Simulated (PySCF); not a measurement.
Gas-phase reaction: C₄H₈ (isobutene) ⇌ CH₄ + C₃H₄ (allene)

Method: PySCF energies (xtb for GFN2) plus ideal-gas RRHO corrections (1 bar). 'Table' is the NASA 1993 thermochemical table (part measured, part estimated). † marks an energy on the PBE0/def2-TZVP geometry and frequencies; other levels use their own. MP2 freezes the core. 6-31G* has spherical d functions here. All species are closed-shell singlets. B3LYP is the form with VWN-RPA correlation. MP2 isn't extrapolated to the basis-set limit.

```tsv
level	ΔH°(298 K), kJ
table	133.4
B3LYP/def2-TZVP†	103.9
GFN2-xTB	[?]
HF/6-31G*	126.7
MP2/def2-TZVPP†	[?]
PBE/def2-TZVP†	117.3
r2SCAN/def2-TZVP†	[?]
```

Question: Complete the blanks.

Answer: 
- GFN2-xTB, ΔH°(298 K), kJ: 151.5
- MP2/def2-TZVPP†, ΔH°(298 K), kJ: 141.9
- r2SCAN/def2-TZVP†, ΔH°(298 K), kJ: 125.2
